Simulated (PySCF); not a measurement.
Zero-point energy (kcal/mol) of eight silicon and germanium compounds: PBE-D3(BJ) beside B3LYP-D3(BJ), computed with PySCF for isolated molecules in the bases named; differences from unrounded values. The eight are the first of their class met in an unordered collection, after screening for sound electronic states; none was chosen by its value. Each level has its own optimised geometry.

```csv
molecule,basis,B3LYP-D3(BJ),PBE-D3(BJ),difference
"C3H6F2Si, SMILES F[C@@H]1C([SiH3])[C@H]1F",def2-SVP,50.73,49.18,-1.55
"Si(H)(PH2)3 (H7P3Si), SMILES P[SiH](P)P",def2-SVP,39.10,37.87,-1.23
"C₂H₁₀OSi₂, SMILES OCC[SiH2][SiH3]",def2-SVP,70.31,68.23,-2.08
"C₄H₁₃NSi, SMILES CCN[C@H](C)[SiH3]",def2-SVP,102.46,99.58,-2.87
"C2H3ClO2Si, SMILES Cl[SiH]1OC=CO1",def2-SVP,33.06,32.01,-1.05
"1,2-dihydrosiline (C₅H₈Si), SMILES C1C[SiH2]C=CC=1",def2-SVP,69.24,67.29,-1.95
"C₂H₆GeSi, SMILES C1=[CH][GeH2][SiH2]1",def2-SVP,40.20,39.01,-1.19
"Si(OMe)2 (C2H6O2Si), SMILES O([Si]OC)C (connectivity only; charge and spin as stated), neutral, multiplicity 1",def2-SVP,52.92,51.44,-1.49
```

PBE-D3(BJ) lies below B3LYP-D3(BJ) in 8 and above it in 0 of the eight; the mean signed difference is -1.68 and the largest -2.87 kcal/mol.
